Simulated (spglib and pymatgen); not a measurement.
Simulated powder pattern, Cu Kα, λ = 1.54184 Å (kinematic, ideal powder, no thermal factors, no anomalous dispersion; the 14 strongest lines at most, above 1 %, up to 2θ = 90°):

| 2θ (°) | I/Imax (%) |
|---|---|
| 23.77 | 16 |
| 34.17 | 76 |
| 34.95 | 100 |
| 34.98 | 29 |
| 38.33 | 20 |
| 40.19 | 27 |
| 41.78 | 38 |
| 41.86 | 36 |
| 55.59 | 15 |
| 57.77 | 12 |
| 57.98 | 12 |
| 59.36 | 16 |
| 67.61 | 24 |
| 71.87 | 12 |

Q: To which candidate does the pattern belong?
A) Nd2GaCo2, Immm (No. 71), a = 4.3042 Å, b = 5.0673 Å, c = 9.2856 Å, α = β = γ = 90.00°
B) NdGaCo, Pnma (No. 62), a = 7.0581 Å, b = 4.3244 Å, c = 7.4712 Å, α = β = γ = 90.00°
C) Nd(CoGe)2, I4/mmm (No. 139), a = b = 3.9880 Å, c = 10.2564 Å, α = β = γ = 90.00°
D) NdGa3Pt, I-4m2 (No. 119), a = b = 4.1859 Å, c = 10.7769 Å, α = β = γ = 90.00°

A: B, NdGaCo, Pnma (No. 62), a = 7.0581 Å, b = 4.3244 Å, c = 7.4712 Å, α = β = γ = 90.00°

Other candidates: NdGa3Pt, DFT-relaxed, Materials Project mp-1220160; Nd2GaCo2, DFT-relaxed, Materials Project mp-1206412; Nd(CoGe)2, DFT-relaxed, Materials Project mp-4999.

Structure: Materials Project mp-1103578, relaxed with DFT. (spglib and pymatgen; tolerance 0.01 Å.)
